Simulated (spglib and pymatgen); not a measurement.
# OsC₃I₂O₃ in C2/m

Space group C2/m (No. 12); a = 11.196 Å, b = 7.804 Å, c = 9.836 Å, α = 90.00°, β = 107.25°, γ = 90.00°

| atom | site | symmetry | x | y | z |
|---|---|---|---|---|---|
| Os | 4i | m | 0.4317 | 0.0000 | 0.2779 |
| C | 8j | 1 | 0.4052 | 0.1822 | 0.1431 |
| C | 4i | m | 0.2627 | 0.0000 | 0.2853 |
| I | 4h | 2 | 0.5000 | 0.2403 | 0.5000 |
| I | 4i | m | 0.1782 | 0.5000 | 0.2687 |
| O | 8j | 1 | 0.3917 | 0.2974 | 0.0661 |
| O | 4i | m | 0.1585 | 0.0000 | 0.2827 |

Decompose the zone-centre vibrations into irreducible representations and say which are IR or Raman active.

Point group 2/m, 18 atoms in the primitive cell, 54 modes. Γ = 15Ag + 12Bg + 11Au + 16Bu. Acoustic: Au + 2Bu. IR active: 10Au + 14Bu. Raman active: 15Ag + 12Bg. Silent: none. (Labels as in phonopy's character tables, standard setting.)

Structure: Materials Project mp-616196, relaxed with DFT. Worked out with spglib and pymatgen to 0.01 Å.
